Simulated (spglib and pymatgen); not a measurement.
CuNi2(PO4)2 structure problem

The cell below is in an arbitrary setting: basis, origin, orientation and order of atoms are not standard.

```
CELL_PARAMETERS angstrom
      0.00000     9.57849     0.00000
     -9.40552    -9.57849     6.47269
      4.73046     9.57849     0.00000
ATOMIC_POSITIONS crystal
  Cu 0.75825 0.23826 0.99741
  Cu 0.25825 0.73826 0.49741
  Ni 0.30751 0.09007 0.67437
  Ni 0.05869 0.59007 0.17437
  Ni 0.20899 0.38645 0.32045
  Ni 0.45781 0.88645 0.82045
  O  0.28427 0.35313 0.41050
  O  0.09189 0.39827 0.24135
  O  0.75975 0.57825 0.25347
  O  0.87041 0.06351 0.03786
  O  0.75671 0.69216 0.06401
  O  0.42461 0.07825 0.75347
  O  0.71569 0.56351 0.53786
  O  0.03439 0.19216 0.56401
  O  0.23223 0.12339 0.58432
  O  0.48211 0.28436 0.43081
  O  0.75675 0.89827 0.74135
  O  0.64609 0.41301 0.95696
  O  0.80081 0.91301 0.45696
  O  0.38071 0.62339 0.08432
  O  0.75979 0.78436 0.93081
  O  0.13579 0.85313 0.91050
  P  0.59491 0.08860 0.18734
  P  0.74241 0.58860 0.68734
  P  0.77409 0.88792 0.30748
  P  0.92159 0.38792 0.80748
```

### Question
Reduce this cell to its standard setting and name the space group.

### Answer
Monoclinic, point group 2/m, Pearson symbol mP26; the primitive cell holds 26 atoms. Sites, in one of the equivalent choices of origin:

Space group P2₁/c (No. 14); a = 4.730 Å, b = 9.578 Å, c = 7.984 Å, α = γ = 90.00°, β = 125.84°

```csv
atom,site,symmetry,x,y,z
Cu,2a,-1,0.0000,0.0000,0.0000
Ni,4e,1,0.1748,0.3744,0.1482
P,4e,1,0.6604,0.1763,0.1497
O,4e,1,0.3873,0.8888,0.0461
O,4e,1,0.7848,0.3274,0.1747
O,4e,1,0.0839,0.5824,0.1600
O,4e,1,0.2982,0.1758,0.1149
```

Coordinates from mp-510642 of the Materials Project (computed, not measured). By spglib and pymatgen, symprec 0.01 Å.
